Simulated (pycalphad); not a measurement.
All values are pycalphad results on the COST 507 light-alloy database (1999) (1 atm), not direct measurements. The data set is of 1999 and partly superseded. Phase fractions are per mole of atoms.

**Question.** Give the equilibrium state of Al-64.2Sn (at.%) at 502 °C.

**Answer.** 
```
T = 775.00 K, P = 101325 Pa, N = 1 mol of atoms
G = -43948 J/mol, H = 23185 J/mol, S = 86.62 J/(mol K)  (SER reference)
chemical potentials (J/mol): Al -28819, Sn -52385
phase             fraction      x(Al)      x(Sn)
LIQUID              0.8800     0.2706     0.7294
FCC_A1              0.1200     0.9987     0.0013
```

**Question.** Give the equilibrium state of Al-64.2Sn (at.%) at 127 °C.

**Answer.** 
```
T = 400.00 K, P = 101325 Pa, N = 1 mol of atoms
G = -17617 J/mol, H = 2772 J/mol, S = 50.97 J/(mol K)  (SER reference)
chemical potentials (J/mol): Al -11710, Sn -20911
phase             fraction      x(Al)      x(Sn)
BCT_A5              0.6434     0.0022     0.9978
FCC_A1              0.3566     1.0000   1.76e-06
```

FCC_A1 is fcc; BCT_A5 is bct (Sn).
